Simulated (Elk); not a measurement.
A self-consistent single point of TiPd (P1, 2 atoms in the cell) with Elk

Method: LDA (PW92), all-electron FP-LAPW, Elk's shipped species files, APW+lo basis with extra local orbitals in Elk.

Input:

```
tasks
  0

xctype
  3

rgkmax
  7.5

gmaxvr
  16.0

nxlo
  2

lorbcnd
  .true.

lmaxi
  2

stype
  0

swidth
  0.00183747

scale
  1.889726125

avec
    3.1758000000    0.0000000000    0.0000000000
    0.0000000000    3.1758000000    0.0000000000
    0.0000000000    0.0000000000    3.1758000000

atoms
  2   : nspecies
  'Ti.in'   : spfname
  1   : natoms; atposl, bfcmt below
  0.5108640000  0.5038890000  0.5031410000    0.0 0.0 0.0
  'Pd.in'   : spfname
  1   : natoms; atposl, bfcmt below
  -0.0108640000  -0.0038890000  -0.0031410000    0.0 0.0 0.0

ngridk
  9 9 9
```

Log, with long lists cut:

```
│ Elk code version 10.2.4 │

All units are atomic (Hartree, Bohr, etc.)

│ Ground-state run starting from atomic densities │

Lattice vectors :
   6.001392228       0.000000000       0.000000000
   0.000000000       6.001392228       0.000000000
   0.000000000       0.000000000       6.001392228

Unit cell volume      :    216.1503955
Brillouin zone volume :    1.147581585

Muffin-tin inner radius fraction :   0.1000000000E-01

Nuclei treated as point charges

Species :    1 (Ti)
 parameters loaded from : Ti.in
 name : titanium
 nuclear charge    :   -22.00000000
 electronic charge :    22.00000000
 atomic mass :    87256.20310
 muffin-tin radius :    2.400000000
 number of radial points in muffin-tin :    497
 atomic positions (lattice), magnetic fields (Cartesian) :
   1 :   0.00000000  0.00000000  0.00000000    0.00000000  0.00000000  0.00000000

Species :    2 (Pd)
 parameters loaded from : Pd.in
 name : palladium
 nuclear charge    :   -46.00000000
 electronic charge :    46.00000000
 atomic mass :    193991.7925
 muffin-tin radius :    2.600000000
 number of radial points in muffin-tin :    497
 atomic positions (lattice), magnetic fields (Cartesian) :
   1 :   0.47827200  0.49222200  0.49371800    0.00000000  0.00000000  0.00000000

Total number of atoms per unit cell :    2

Spin treatment :
 spin-unpolarised

Number of Bravais lattice symmetries :   48
Number of crystal symmetries         :    1
Crystal has no inversion symmetry
Complex Hermitian eigensolver will be used

k-point grid :      9     9     9
k-point offset :    0.000000000       0.000000000       0.000000000
k-point set is reduced with full crystal symmetry group
Total number of k-points :      729

Muffin-tin radius times maximum |G+k| :    7.500000000
 using average radius
Maximum |G+k| for APW functions       :    3.000000000
Maximum (1/2)|G+k|²                   :    4.500000000
Maximum |G| for potential and density :    16.00000000
 potential will be trimmed for |G| > 2 gkmax
Constant for pseudocharge density :   10
Radial integration step length :    4

G-vector grid sizes :     32    32    32
Number of G-vectors :    14939

Maximum angular momentum used for
 APW functions                      :    8
 outer part of muffin-tin           :    6
 inner part of muffin-tin           :    2

Total nuclear charge    :   -68.00000000
Total core charge       :    38.00000000
Total valence charge    :    30.00000000
Total excess charge     :    0.000000000
Total electronic charge :    68.00000000

Effective Wigner radius, rₛ :   0.9121218039

Number of empty states         :    8
Total number of valence states :   23
Total number of core states    :   38

Conduction state local-orbitals added automatically
Total number of local-orbitals :  161

Exchange-correlation functional :      3     0     0
 Perdew-Wang/Ceperley-Alder, Phys. Rev. B 45, 13244 (1992)
 gradient requirement :    0
 local density approximation (LDA)

Smearing type :    0
 Gaussian
Smearing width :   0.1837470000E-02
Effective electronic temperature (K) :    580.2271348

Mixing type :    3
 Broyden mixing, J. Phys. A: Math. Gen. 17, L317 (1984)

Kohn-Sham potential initialised from atomic data

│ Self-consistent loop started │
│ Loop number : 1 │
 total energy                :     -5851.31641362
│ Loop number : 2 │
 total energy                :     -5856.61011660
RMS change in Kohn-Sham potential (target) :   0.9764386527     (  0.1000000000E-05)
Absolute change in total energy (target)   :    5.293702986     (  0.1000000000E-03)
│ Loop number : 3 │
 total energy                :     -5872.71596041
RMS change in Kohn-Sham potential (target) :   0.6453438064     (  0.1000000000E-05)
Absolute change in total energy (target)   :    17.42926956     (  0.1000000000E-03)
│ Loop number : 4 │
 total energy                :     -5889.65748226
RMS change in Kohn-Sham potential (target) :   0.2355646639     (  0.1000000000E-05)
Absolute change in total energy (target)   :    21.29883924     (  0.1000000000E-03)
│ Loop number : 5 │
 total energy                :     -5895.06246785
RMS change in Kohn-Sham potential (target) :   0.7875812460E-01 (  0.1000000000E-05)
Absolute change in total energy (target)   :    10.72969540     (  0.1000000000E-03)
│ Loop number : 6 │
 total energy                :     -5896.99124433
RMS change in Kohn-Sham potential (target) :   0.3340575997E-01 (  0.1000000000E-05)
Absolute change in total energy (target)   :    4.611200331     (  0.1000000000E-03)
│ Loop number : 7 │
 total energy                :     -5896.61582360
RMS change in Kohn-Sham potential (target) :   0.4017772644E-01 (  0.1000000000E-05)
Absolute change in total energy (target)   :   0.7773793508     (  0.1000000000E-03)
│ Loop number : 8 │
 total energy                :     -5895.60944882
RMS change in Kohn-Sham potential (target) :   0.1973901368E-01 (  0.1000000000E-05)
Absolute change in total energy (target)   :   0.8120299371     (  0.1000000000E-03)
│ Loop number : 9 │
 total energy                :     -5894.49703752
RMS change in Kohn-Sham potential (target) :   0.2373991174E-02 (  0.1000000000E-05)
Absolute change in total energy (target)   :    1.315418787     (  0.1000000000E-03)
│ Loop number : 10 │
 total energy                :     -5894.23487238
RMS change in Kohn-Sham potential (target) :   0.4454997785E-02 (  0.1000000000E-05)
Absolute change in total energy (target)   :   0.5910198428     (  0.1000000000E-03)
│ Loop number : 11 │
 total energy                :     -5894.29254999
RMS change in Kohn-Sham potential (target) :   0.2555575942E-02 (  0.1000000000E-05)
Absolute change in total energy (target)   :   0.9007734863E-01 (  0.1000000000E-03)
│ Loop number : 12 │
 total energy                :     -5894.35110993
RMS change in Kohn-Sham potential (target) :   0.9420316042E-03 (  0.1000000000E-05)
Absolute change in total energy (target)   :   0.3604060787E-01 (  0.1000000000E-03)
│ Loop number : 13 │
 total energy                :     -5894.38118283
RMS change in Kohn-Sham potential (target) :   0.4078894833E-04 (  0.1000000000E-05)
Absolute change in total energy (target)   :   0.3908305311E-01 (  0.1000000000E-03)
│ Loop number : 14 │
 total energy                :     -5894.37945977
RMS change in Kohn-Sham potential (target) :   0.3158608378E-04 (  0.1000000000E-05)
Absolute change in total energy (target)   :   0.8047699096E-02 (  0.1000000000E-03)
│ Loop number : 15 │
 total energy                :     -5894.37775934
RMS change in Kohn-Sham potential (target) :   0.8641259905E-05 (  0.1000000000E-05)
Absolute change in total energy (target)   :   0.3114959236E-03 (  0.1000000000E-03)
│ Loop number : 16 │
 total energy                :     -5894.37751269
RMS change in Kohn-Sham potential (target) :   0.1413601118E-05 (  0.1000000000E-05)
Absolute change in total energy (target)   :   0.1687729628E-03 (  0.1000000000E-03)
│ Loop number : 17 │
 total energy                :     -5894.37749706
RMS change in Kohn-Sham potential (target) :   0.6719666508E-06 (  0.1000000000E-05)
Absolute change in total energy (target)   :   0.5782406424E-04 (  0.1000000000E-03)
Convergence targets achieved

│ Loop number : 18 │

Energies :
 Fermi                       :     0.310404376347
 sum of eigenvalues          :     -3511.20611218
 electron kinetic            :      6123.46844469
 core electron kinetic       :      5880.42323043
 Coulomb                     :     -11838.1254183
 Coulomb potential           :     -9396.50669857
 nuclear-nuclear             :     -593.749531252
 electron-nuclear            :     -13092.2450755
 Hartree                     :      1847.86918848
 Madelung                    :     -7139.87206901
 xc potential                :     -238.167858300
 exchange                    :     -173.556027397
 correlation                 :     -6.16448467827
 total energy                :     -5894.37748569

Density of states at Fermi energy :    111.7108356
 (states/Hartree/unit cell)

Estimated indirect band gap :   0.1430050940E-03
 from k-point    310 to k-point    300
Estimated direct band gap   :   0.3757644867E-02
 at k-point     35

Charges :
 core                        :    38.00000000
 valence                     :    30.00000000
 interstitial                :    2.443384559
 muffin-tins (core leakage)
  species :    1 (Ti)
   atom    1                 :    20.28562062     (  0.5886509058E-09)
  species :    2 (Pd)
   atom    1                 :    45.27099482     (  0.3700087348E-08)
 total in muffin-tins        :    65.55661544
 total calculated charge     :    68.01046278
 total charge                :    68.00000000
 error                       :   0.1046277701E-01

│ Self-consistent loop stopped │
```

The run converged in 18 iterations. The count includes the last loop, which Elk runs after its targets are met.

The starting cell comes from a database of computed structures (which also holds hypothetical and non-ambient phases and stackings), without a prior relaxation at this level. Its atoms were displaced at random from the sites of space group no. 221. Spin polarisation is off. Values depend on the basis (sphere radii, cutoffs, local orbitals), which need not be converged. The log's line on a gap gives a spacing of levels on this mesh, which the program prints for metals too.

Cost on one core of a shared machine: roughly 6 min.
